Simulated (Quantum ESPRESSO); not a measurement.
Worked example: self-consistent single point of InN (P6_3mc, 4 atoms in the cell) in Quantum ESPRESSO.

Method: vdW-DF, PseudoDojo standard norm-conserving (PBE) pseudopotentials (plane waves; Quantum ESPRESSO 7.5).

```xyz
4
Lattice="3.5655 0.0000 0.0000 -1.7828 3.0878 0.0000 0.0000 0.0000 5.7566" Properties=species:S:1:pos:R:3 pbc="T T T"
In     1.7828     1.0293     2.8811
In     0.0000     2.0586     0.0028
N      1.7828     1.0293     5.0631
N      0.0000     2.0586     2.1848
```

Reference input (self-consistent single point, DFT, PBEsol, plane waves, PseudoDojo standard norm-conserving (PBESOL) pseudopotentials): ecutwfc = 85 Ry; occupations = smearing; smearing = mp; degauss = 0.0099958 Ry; potentials = {In: In.upf, N: N.upf}; K_POINTS = automatic 7 7 4 0 0 0; conv_thr = 1e-09 Ry; mixing_beta = 0.4. This run's input differs from it in these lines:

```diff
@@ -18,2 +18,3 @@
  degauss = 0.0099958
+ input_dft = 'vdw-df'
 /
```

Its files differ too (potentials: PseudoDojo standard norm-conserving (PBE)).

The program printed (abridged):

```
     Self-consistent Calculation

     iteration #  1     ecut=    85.00 Ry     beta= 0.40

     total energy              =    -308.31818097 Ry
     estimated scf accuracy    <       1.53388206 Ry

     iteration #  2     ecut=    85.00 Ry     beta= 0.40

     total energy              =    -308.73804680 Ry
     estimated scf accuracy    <       0.14993212 Ry

     iteration #  3     ecut=    85.00 Ry     beta= 0.40

     total energy              =    -308.75398431 Ry
     estimated scf accuracy    <       0.01454273 Ry

   [... 6 blocks of this kind left out ...]

     iteration # 10     ecut=    85.00 Ry     beta= 0.40

     total energy              =    -308.75776378 Ry
     estimated scf accuracy    <       0.00000006 Ry

     iteration # 11     ecut=    85.00 Ry     beta= 0.40
     End of self-consistent calculation

     the Fermi energy is     9.4361 ev

!    total energy              =    -308.75776380 Ry
     estimated scf accuracy    <          1.8E-10 Ry
     smearing contrib. (-TS)   =       0.00006409 Ry
     internal energy E=F+TS    =    -308.75782789 Ry

     convergence has been achieved in  11 iterations

     Forces acting on atoms (cartesian axes, Ry/au):

     atom    1 type  1   force =     0.00000000   -0.00000000    0.00037968
     atom    2 type  1   force =    -0.00000000   -0.00000000    0.00037968
     atom    3 type  2   force =     0.00000000   -0.00000000   -0.00037968
     atom    4 type  2   force =     0.00000000    0.00000000   -0.00037968

     Total force =     0.000759     Total SCF correction =     0.000007

          total   stress  (Ry/bohr**3)                   (kbar)     P=       61.28
   0.00041034  -0.00000000   0.00000000           60.36       -0.00        0.00
  -0.00000000   0.00041034   0.00000000           -0.00       60.36        0.00
   0.00000000   0.00000000   0.00042908            0.00        0.00       63.12

   JOB DONE.
```

The run converged in 11 iterations. Against the reference run the pressure goes from -2.55 to 6.13 GPa and the largest force goes from 0.005 to 0.010 eV/Å.

The starting cell comes from a database of computed structures (which also holds hypothetical and non-ambient phases and stackings), without a prior relaxation at this level. Its lattice was rescaled by a random factor within 2.5 % of one. With a pressure of about 6 GPa the cell is away from its equilibrium volume at this level. The run gives no clean gap (levels at the Fermi energy touch, overlap or are partly filled at this smearing), which alone does not show that the compound is a metal.

Cost on one core of a shared machine: roughly 80 s.
